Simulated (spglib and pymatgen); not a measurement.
Space group Pnma (No. 62); a = 10.9632 Å, b = 4.1148 Å, c = 19.2080 Å, α = β = γ = 90.00°

| atom | site | symmetry | x | y | z |
|---|---|---|---|---|---|
| Ga | 4c | .m. | 0.1771 | 0.2500 | 0.5055 |
| Ga | 4c | .m. | 0.0598 | 0.2500 | 0.3981 |
| Ga | 4c | .m. | 0.1530 | 0.2500 | 0.8630 |
| Te | 4c | .m. | 0.2367 | 0.2500 | 0.3021 |
| Te | 4c | .m. | 0.1653 | 0.2500 | 0.0006 |
| Te | 4c | .m. | 0.0859 | 0.2500 | 0.6333 |
| Cl | 4c | .m. | 0.0394 | 0.7500 | 0.1680 |

Q: How many optical modes are there at Γ, of which symmetry, and which show in IR and Raman spectra?

A: Point group mmm, 28 atoms in the primitive cell, 84 modes. Γ = 14Ag + 7B1g + 14B2g + 7B3g + 7Au + 14B1u + 7B2u + 14B3u. Acoustic: B1u + B2u + B3u. IR active: 13B1u + 6B2u + 13B3u. Raman active: 14Ag + 7B1g + 14B2g + 7B3g. Silent: 7Au. (Labels as in phonopy's character tables, standard setting.)

The structure is the DFT-relaxed one (GGA, GGA+U or r2SCAN) of Materials Project entry mp-1212726. (spglib and pymatgen; tolerance 0.01 Å.)
